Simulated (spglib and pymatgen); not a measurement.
Simulated powder pattern, Fe Kα, λ = 1.93735 Å (kinematic, ideal powder, no thermal factors, no anomalous dispersion; the 14 strongest lines at most, above 1 %, up to 2θ = 90°):

```tsv
2θ (°)	I/Imax (%)
14.68	100
20.36	8.4
26.80	6.5
29.61	8.3
34.19	8.7
37.12	19
37.75	11
43.79	40
44.51	18
50.81	10
54.47	9.9
63.50	9.1
63.94	7.0
64.93	13
```

Pick the candidate that matches the pattern.
A. KCrP2S7, C2 (No. 5), a = 8.5722 Å, b = 9.6914 Å, c = 6.3841 Å, α = γ = 90.00°, β = 97.60°
B. CrAgSnS4, Imma (No. 74), a = 7.3568 Å, b = 7.5762 Å, c = 10.5301 Å, α = β = γ = 90.00°
C. KCrSnS4, Pm (No. 6), a = 6.2240 Å, b = 3.6588 Å, c = 7.8786 Å, α = γ = 90.00°, β = 105.79°

C, KCrSnS4, Pm (No. 6), a = 6.2240 Å, b = 3.6588 Å, c = 7.8786 Å, α = γ = 90.00°, β = 105.79°

Other candidates: KCrP2S7, DFT-relaxed, Materials Project mp-7147; CrAgSnS4, DFT-relaxed, Materials Project mp-1226291.

Coordinates from mp-1223464 of the Materials Project (computed, not measured). (spglib and pymatgen; tolerance 0.01 Å.)
